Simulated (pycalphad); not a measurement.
An equivalent pycalphad script:

```python
from pycalphad import Database, equilibrium, calculate, variables as v
import numpy as np
db = Database('COST507.tdb')
comps = ['AL', 'SN', 'ZN', 'VA']
phases = ['BCT_A5', 'FCC_A1', 'HCP_ZN', 'LIQUID']
eq = equilibrium(db, comps, phases, {v.X('SN'): 0.0709, v.X('ZN'): 0.0059, v.T: np.arange(1100, 349, -25), v.P: 101325, v.N: 1}, output=['HM', 'SM'])
```

CALPHAD calculation (pycalphad, COST 507 light-alloy database (1999)), 1 atm. The database dates from 1999; later assessments differ in places, in temperatures and in the compounds included. Amounts are mole fractions of atoms.

Results at three of the temperatures:

```
T = 900.00 K, P = 101325 Pa, N = 1 mol of atoms
G = -38636 J/mol, H = 28964 J/mol, S = 75.11 J/(mol K)  (SER reference)
chemical potentials (J/mol): Al -35938, Sn -70069, Zn -82960
phase             fraction      x(Al)      x(Sn)      x(Zn)
LIQUID              1.0000     0.9232     0.0709     0.0059
```

```
T = 700.00 K, P = 101325 Pa, N = 1 mol of atoms
G = -26493 J/mol, H = 11769 J/mol, S = 54.66 J/(mol K)  (SER reference)
chemical potentials (J/mol): Al -24904, Sn -44962, Zn -53174
phase             fraction      x(Al)      x(Sn)      x(Zn)
FCC_A1              0.9161     0.9943   0.000673     0.0050
LIQUID              0.0839     0.1467     0.8376     0.0157
```

```
T = 525.00 K, P = 101325 Pa, N = 1 mol of atoms
G = -17656 J/mol, H = 6554 J/mol, S = 46.11 J/(mol K)  (SER reference)
chemical potentials (J/mol): Al -16657, Sn -29297, Zn -34218
phase             fraction      x(Al)      x(Sn)      x(Zn)
FCC_A1              0.9262     0.9947   6.12e-05     0.0052
LIQUID              0.0738     0.0255     0.9602     0.0143
```

Changes of the phase set, refined by bisection:

| T (°C) | phases above | phases below |
|---|---|---|
| 622.7 | liquid | fcc + liquid |
| 225.4 | fcc + liquid | bct (Sn) + fcc + liquid |
| 224.8 | bct (Sn) + fcc + liquid | bct (Sn) + fcc |

FCC_A1 is fcc.
